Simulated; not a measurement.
## A self-consistent single point of InP (P1, 2 atoms in the cell) with the unnamed code

Method of the run: PBE, PAW files (plane waves; the unnamed code).

This input was run:

Input for the unnamed code:
```yaml
crystal:
  lattice:
    - [0.000000, 2.951975, 2.951975]
    - [2.951975, 0.000000, 2.951975]
    - [2.951975, 2.951975, 0.000000]
  atoms:
    - { symbol: In, position: [0.006992, -0.002760, -0.000193] }
    - { symbol: P, position: [0.243008, 0.252760, 0.250193] }
basis:
  ecutwfc: 420.0
kpoints:
  mp_grid:
    grid: [10, 10, 10]
hamiltonian:
  xc: pbe
  pseudopotentials:
    paw: { folder: ./paw }
    kind: paw
scf:
  occupations:
    method: gaussian
    width: 0.02
output:
  forces: true
  eigenvalues: true
  stress: true
```

Output (repeated stretches shortened):

```
Pseudopotentials: kind: paw
Pseudopotential: In, paw, valence charge 13
Pseudopotential: P, paw, valence charge 5
Crystal: 2 atoms, lattice volume = 51.448 Å³
Basis set: ecut = 420 eV, 965 PW (Γ), exchange–correlation on 60×60×60 points (8 copies of the dense FFT grid, shifted against one another)
Bands: 13, of which v1, the nominal top of the filled ones, is band 9 counted from 1 (8 counted from 0)
Symmetry: 1 space group operations
Space group: P1 (ITA 1), of the structure as read, at distance tolerance 3.7e-5 Å
k-points: 504 of 1000 (time reversal used)
Initial density: superposition of atomic densities (chi_scale 0.1, normalization cell, long waves kept (reshape's long-wave potential 0.00 eV rms))
Initial wavefunctions: pseudopotential atomic-orbital guess
Eigensolver: davidson
Functional: x = pbe(κ = 0.804, μ = 0.2195149727645171), c = pbe(β = 0.06672455060314922)
SCF iter   1: F=—  HF=-6354.277961 eV  |F-HF|=—  |Δ(HF+E_count)|=         —  Δρ=3.40e-2  dr2=8.61e-1  ethr=3.10e-3  ⟨swp⟩=6.7  Hψ=46575  notcnv=0
all-band conjugate gradients solve this SCF's bands
preconditioner: auto → none
SCF iter   2: F=—  HF=-6354.067921 eV  |F-HF|=—  |Δ(HF+E_count)|=   2.10e-1  Δρ=1.56e-2  dr2=9.13e-2  ethr=3.10e-3  ⟨swp⟩=3.3  Hψ=15886  notcnv=0
SCF iter   3: F=—  HF=-6354.058798 eV  |F-HF|=—  |Δ(HF+E_count)|=   9.12e-3  Δρ=6.26e-3  dr2=1.49e-2  ethr=5.07e-4  ⟨swp⟩=2.5  Hψ=11268  notcnv=0
SCF iter   4: F=—  HF=-6354.058938 eV  |F-HF|=—  |Δ(HF+E_count)|=   1.40e-4  Δρ=1.02e-3  dr2=3.70e-4  ethr=8.27e-5  ⟨swp⟩=3.6  Hψ=13483  notcnv=0
SCF iter   5: F=—  HF=-6354.058855 eV  |F-HF|=—  |Δ(HF+E_count)|=   8.37e-5  Δρ=2.34e-4  dr2=1.31e-5  ethr=2.06e-6  ⟨swp⟩=2.0  Hψ=11472  notcnv=0
SCF iter   6: F=—  HF=-6354.058868 eV  |F-HF|=—  |Δ(HF+E_count)|=   1.31e-5  Δρ=2.87e-5  dr2=3.03e-7  ethr=7.29e-8  ⟨swp⟩=3.0  Hψ=11194  notcnv=0
SCF iter   7: F=-6354.058868 eV  HF=-6354.058868 eV  |F-HF|=2.81e-9  |Δ(HF+E_count)|=   2.60e-8  Δρ=4.00e-6  dr2=1.00e-8  ethr=5.56e-10  ⟨swp⟩=7.8  Hψ=35601  notcnv=0
SCF 1 converged in 7 iterations: F = -6354.058868 eV  dr2 = 1.00e-8
SCF converged after 7 iterations
Free energy (F): -6354.058868 eV
Harris-Foulkes:  -6354.058868 eV  (|F-HF|=2.81e-9)
Internal energy: -6354.058868 eV  (E = F + TS)
E sigma→0 (E₀):  -6354.058868 eV
Fermi energy:    7.100051 eV
--- Per-component energies (eV) ---
  E_band       = -55.548017
  E_kinetic    = 287.115600
  E_local      = -1344.404121  (includes V_loc(G=0)·N_el)
  E_nonlocal   = 359.605223
  E_hartree    = 539.020737
  E_xc         = -215.230153
  E_vxc        = -149.662264  (∫ρ·V_xc dr)
  E_paw        = -4768.431059  (= ΣΔE_a)
  E_vpaw       = -286.244322  (= ΣTr[D̂ρ^β])
  E_aug_tail   = 0.000145  (compensation charges beyond the density's cutoff)
  E_ewald      = -1211.735239
  E_smearing   = -0.000000  (= −TS)
  E_closure    = -0.000000  (closes the sum)
  Σ components = -6354.058868   (vs F -6354.058868, Δ=0.00e0)
--- Forces (eV/Å), atoms counted from 1 ---
  atom   1  In     0.11259953    -0.30299785    -0.17887147
  atom   2  P     -0.11259941     0.30299447     0.17886971
  max |Σ_I F_I| component: 3.38e-6 eV/Å
--- Stress (GPa, compression-positive) ---
        1.868905       0.573457       0.964580
        0.573457       1.823632      -0.366886
        0.964580      -0.366886       1.857764
  P = ⅓ Tr σ = 1.8501 GPa (18.501 kbar)
  The stress holds the Pulay correction. Without it, at fixed plane waves, as pw.x and ABINIT print it: P = 1.8325 GPa
--- Band table (eV; the first three rows and the last of 504) ---
  k-point 0: bands = ["-7.4013", "-7.3955", "-7.3813", "-7.2502", "-7.2501", "-4.6142", "6.6754", "6.7275", "6.8509", "7.3492", "10.7910", "10.8575", "10.8924"]
  k-point 1: bands = ["-7.4065", "-7.3959", "-7.3778", "-7.2502", "-7.2501", "-4.5035", "5.5800", "6.5548", "6.7129", "8.1653", "10.8748", "10.9984", "11.0848"]
  k-point 2: bands = ["-7.4343", "-7.3841", "-7.3679", "-7.2495", "-7.2488", "-4.1853", "4.0799", "6.2764", "6.4487", "8.5210", "11.2876", "11.4808", "11.5103"]
  k-point 503: bands = ["-7.5075", "-7.3543", "-7.3461", "-7.2395", "-7.2369", "-2.9384", "1.0557", "5.7316", "5.9010", "8.2544", "11.4629", "11.7186", "13.8315"]
```

The run converged in 7 iterations.

The starting cell comes from a database of computed structures (which also holds hypothetical and non-ambient phases and stackings), without a prior relaxation at this level. Its atoms were displaced at random from the sites of space group no. 216. The unnamed code's pressure includes its estimate of the finite-basis (Pulay) stress.

Cost on one core of a shared machine: roughly 40 s.
